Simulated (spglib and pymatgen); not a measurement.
# KEuF4 in Pnma

Space group Pnma (No. 62); a = 6.157 Å, b = 3.671 Å, c = 15.383 Å, α = 90.00°, β = 90.00°, γ = 90.00°

| atom | site | symmetry | x | y | z |
|---|---|---|---|---|---|
| K | 4c | .m. | 0.2238 | 0.2500 | 0.2007 |
| Eu | 4c | .m. | 0.2487 | 0.7500 | 0.4393 |
| F | 4c | .m. | 0.1072 | 0.2500 | 0.3664 |
| F | 4c | .m. | 0.1348 | 0.2500 | 0.5387 |
| F | 4c | .m. | 0.0018 | 0.2500 | 0.0581 |
| F | 4c | .m. | 0.0934 | 0.2500 | 0.8069 |

The cell is strained by -3 % along [100]; perpendicular directions and fractional coordinates are kept.

Give the symmetry of the changed crystal and its independent sites.

Orthorhombic, point group mmm (order 8, from 8), Pearson symbol oP24. Sites in one of the equivalent settings:

Space group Pnma (No. 62); a = 5.9724 Å, b = 3.6711 Å, c = 15.3828 Å, α = β = γ = 90.00°

| atom | site | symmetry | x | y | z |
|---|---|---|---|---|---|
| K | 4c | .m. | 0.2238 | 0.2500 | 0.2007 |
| Eu | 4c | .m. | 0.2487 | 0.7500 | 0.4393 |
| F | 4c | .m. | 0.1072 | 0.2500 | 0.3664 |
| F | 4c | .m. | 0.1348 | 0.2500 | 0.5387 |
| F | 4c | .m. | 0.0018 | 0.2500 | 0.0581 |
| F | 4c | .m. | 0.0934 | 0.2500 | 0.8069 |

Structure: Materials Project mp-1211862, relaxed with DFT. Analysis: spglib and pymatgen, 0.01 Å.
